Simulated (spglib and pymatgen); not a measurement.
Simulated powder pattern, Cu Kα, λ = 1.54184 Å (kinematic, ideal powder, no thermal factors, no anomalous dispersion; the 14 strongest lines at most, above 1 %, up to 2θ = 90°):

| 2θ (°) | I/Imax (%) |
|---|---|
| 23.36 | 38 |
| 33.27 | 100 |
| 37.33 | 1.2 |
| 41.05 | 8.6 |
| 47.76 | 22 |
| 53.83 | 19 |
| 59.45 | 46 |
| 69.86 | 13 |
| 74.79 | 7.5 |
| 79.60 | 18 |
| 84.35 | 5.6 |
| 89.05 | 4.7 |

Question: Which structure gives this pattern?
A. Ca2CuIrO6, P2₁/c (No. 14), a = 5.4209 Å, b = 5.6342 Å, c = 9.4009 Å, α = γ = 90.00°, β = 125.07°
B. CaCu3(PtO3)4, Im-3 (No. 204), a = b = c = 7.6169 Å, α = β = γ = 90.00°
C. CaCu3(SnO3)4, Im-3 (No. 204), a = b = c = 7.7667 Å, α = β = γ = 90.00°
D. CaCo4(CuO4)3, Im-3 (No. 204), a = b = c = 7.2589 Å, α = β = γ = 90.00°

Answer: B, CaCu3(PtO3)4, Im-3 (No. 204), a = b = c = 7.6169 Å, α = β = γ = 90.00°

Other candidates: CaCo4(CuO4)3, DFT-relaxed, Materials Project mp-1043073; CaCu3(SnO3)4, DFT-relaxed, Materials Project mp-18190; Ca2CuIrO6, DFT-relaxed, Materials Project mp-1375998.

The structure is the DFT-relaxed one (GGA, GGA+U or r2SCAN) of Materials Project entry mp-1106325. Worked out with spglib and pymatgen to 0.01 Å.
